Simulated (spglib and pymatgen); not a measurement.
Space group C2/c (No. 15); a = 7.327 Å, b = 8.216 Å, c = 9.865 Å, α = 90.00°, β = 111.78°, γ = 90.00°

```
atom  site  symmetry       x       y       z
----  ----  --------  ------  ------  ------
Cu      8f         1  0.0324  0.3171  0.4904
As      8f         1  0.1971  0.0133  0.7054
O       8f         1  0.1089  0.5012  0.1325
O       8f         1  0.1617  0.1593  0.1116
O       8f         1  0.2654  0.3291  0.3905
O       4e         2  0.0000  0.0813  0.7500
```

**Question.** Which lines does a powder of this crystal give with Cu Kα1 radiation (λ = 1.54056 Å)?

**Answer.** Simulated powder pattern, Cu Kα1, λ = 1.54056 Å (kinematic, ideal powder, no thermal factors, no anomalous dispersion; the 30 strongest lines at most, above 1 %, up to 2θ = 90°):

| 2θ (°) | d (Å) | I/Imax (%) | hkl |
|---|---|---|---|
| 16.91 | 5.240 | 7.6 | (-1 1 1)+(110) |
| 21.62 | 4.108 | 8.1 | (020) |
| 26.18 | 3.401 | 100 | (-2 0 2)+(200) |
| 29.18 | 3.058 | 85 | (022) |
| 29.31 | 3.044 | 57 | (112) |
| 34.19 | 2.620 | 33 | (220)+(-2 2 2) |
| 35.30 | 2.540 | 17 | (130)+(-1 3 1) |
| 38.09 | 2.361 | 9.8 | (-1 1 4) |
| 39.31 | 2.290 | 5.2 | (004) |
| 41.26 | 2.186 | 16 | (310) |
| 44.44 | 2.037 | 26 | (-2 2 4) |
| 48.54 | 1.874 | 7.1 | (042) |
| 50.26 | 1.814 | 8.7 | (-3 3 2)+(-3 3 1) |
| 51.96 | 1.758 | 10 | (-2 4 2)+(240) |
| 53.87 | 1.701 | 7.3 | (-4 0 4) |
| 54.83 | 1.673 | 5.1 | (-4 2 2) |
| 55.81 | 1.646 | 5.0 | (-4 2 1)+(-4 2 3) |
| 57.77 | 1.595 | 23 | (134) |
| 59.80 | 1.545 | 6.3 | (-2 4 4) |
| 61.98 | 1.496 | 12 | (332) |
| 63.26 | 1.469 | 8.0 | (152)+(-1 5 3) |
| 64.77 | 1.438 | 5.8 | (-5 1 2)+(-5 1 3) |
| 66.93 | 1.397 | 13 | (-1 3 6) |
| 68.46 | 1.369 | 5.8 | (060) |
| 68.59 | 1.367 | 5.7 | (-1 5 4)+(-4 4 2) |
| 68.72 | 1.365 | 5.4 | (116) |
| 69.46 | 1.352 | 5.4 | (-4 4 3)+(-4 4 1) |
| 69.54 | 1.351 | 5.1 | (-4 2 6) |
| 70.75 | 1.331 | 5.8 | (350)+(-3 5 3) |
| 74.66 | 1.270 | 7.9 | (-2 6 2)+(260) |

The structure is the DFT-relaxed one (GGA, GGA+U or r2SCAN) of Materials Project entry mp-554298. Analysis: spglib and pymatgen, 0.01 Å.
